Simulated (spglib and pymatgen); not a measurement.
## CeZnSi structure problem

Given:

```cif
data_CeSiZn
_chemical_formula_sum 'Ce1 Zn1 Si1'
_space_group_name_H-M_alt 'P 1'
_space_group_IT_number 1
_cell_length_a 4.16459
_cell_length_b 4.16459
_cell_length_c 4.26952
_cell_angle_alpha 90.000
_cell_angle_beta 90.000
_cell_angle_gamma 120.000
loop_
_space_group_symop_operation_xyz
  'x, y, z'
loop_
_atom_site_label
_atom_site_type_symbol
_atom_site_fract_x
_atom_site_fract_y
_atom_site_fract_z
_atom_site_occupancy
Ce1 Ce 0.00000 0.00000 0.00000 1
Zn1 Zn 0.33333 0.66667 0.50000 1
Si1 Si 0.66667 0.33333 0.50000 1
```

Q: Determine the space group and list the independent atoms.

A: Hexagonal, point group -6m2, Pearson symbol hP3; the primitive cell holds 3 atoms. Sites, in one of the equivalent choices of origin:

Space group P-6m2 (No. 187); a = b = 4.1646 Å, c = 4.2695 Å, α = β = 90.00°, γ = 120.00°

```csv
atom,site,symmetry,x,y,z
Ce,1a,-6m2,0.0000,0.0000,0.0000
Zn,1d,-6m2,0.3333,0.6667,0.5000
Si,1f,-6m2,0.6667,0.3333,0.5000
```

Coordinates from mp-1226464 of the Materials Project (computed, not measured). Worked out with spglib and pymatgen to 0.01 Å.
